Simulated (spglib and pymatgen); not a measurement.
Space group Pnma (No. 62); a = 4.4604 Å, b = 6.8113 Å, c = 11.7010 Å, α = β = γ = 90.00°

| atom | site | symmetry | x | y | z |
|---|---|---|---|---|---|
| Mn | 8d | 1 | 0.2477 | 0.0669 | 0.0159 |
| Mn | 8d | 1 | 0.0495 | 0.0640 | 0.8071 |
| Mn | 4c | .m. | 0.2840 | 0.2500 | 0.1981 |
| Mn | 4c | .m. | 0.2841 | 0.2500 | 0.4090 |
| Mn | 4c | .m. | 0.0697 | 0.2500 | 0.6270 |
| C | 8d | 1 | 0.0455 | 0.0278 | 0.3538 |
| C | 4c | .m. | 0.0343 | 0.7500 | 0.0627 |

Task: Compute the powder pattern for Ag Kα radiation (λ = 0.560885 Å).

Result: Simulated powder pattern, Ag Kα, λ = 0.560885 Å (kinematic, ideal powder, no thermal factors, no anomalous dispersion; the 30 strongest lines at most, above 1 %, up to 2θ = 30°):

| 2θ (°) | I/Imax (%) | hkl |
|---|---|---|
| 13.99 | 13 | (114) |
| 14.46 | 32 | (031) |
| 14.49 | 42 | (123) |
| 14.52 | 44 | (024) |
| 14.71 | 29 | (201) |
| 15.46 | 73 | (211) |
| 15.47 | 46 | (202) |
| 15.56 | 24 | (105) |
| 16.17 | 86 | (131) |
| 16.23 | 71 | (124) |
| 16.26 | 100 | (115) |
| 16.43 | 18 | (033) |
| 16.54 | 13 | (006) |
| 16.87 | 42 | (132) |
| 17.97 | 22 | (133) |
| 18.15 | 51 | (222) |
| 18.20 | 16 | (204) |
| 18.68 | 22 | (116) |
| 18.96 | 15 | (040) |
| 19.08 | 22 | (026) |
| 19.40 | 16 | (134) |
| 24.40 | 16 | (322) |
| 27.38 | 32 | (333) |
| 27.44 | 15 | (306) |
| 28.06 | 17 | (251) |
| 28.17 | 15 | (237)+(147) |
| 28.20 | 17 | (228) |
| 28.52 | 28 | (155) |
| 28.60 | 14 | (060) |
| 28.79 | 27 | (039) |

The structure is the DFT-relaxed one (GGA, GGA+U or r2SCAN) of Materials Project entry mp-21256. Analysis: spglib and pymatgen, 0.01 Å.
